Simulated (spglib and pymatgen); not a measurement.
**Li$_{8}$Ag$_{5}$ structure problem**

Li₈Ag₅: cubic, a = 9.4727 Å, b = 9.4727 Å, c = 9.4727 Å, α = 90.00°, β = 90.00°, γ = 90.00°.

Q: Give the spacings of the planes (0 3 -2) and (120) and the angle between them.

A: d(0 3 -2) = 2.627 Å, d(120) = 4.236 Å, angle between normals 41.9°; both lie in the zone [4 -2 -3].

Q: Give the spacings of the planes (331) and (-2 2 3) and the angle between them.

A: d(331) = 2.173 Å, d(-2 2 3) = 2.297 Å, angle between normals 80.4°; both lie in the zone [7 -11 12].

Q: Give the spacings of the planes (1 3 -2) and (0 3 -2) and the angle between them.

A: d(1 3 -2) = 2.532 Å, d(0 3 -2) = 2.627 Å, angle between normals 15.5°; both lie in the zone [023].

Coordinates from mp-1211140 of the Materials Project (computed, not measured). By spglib and pymatgen, symprec 0.01 Å.
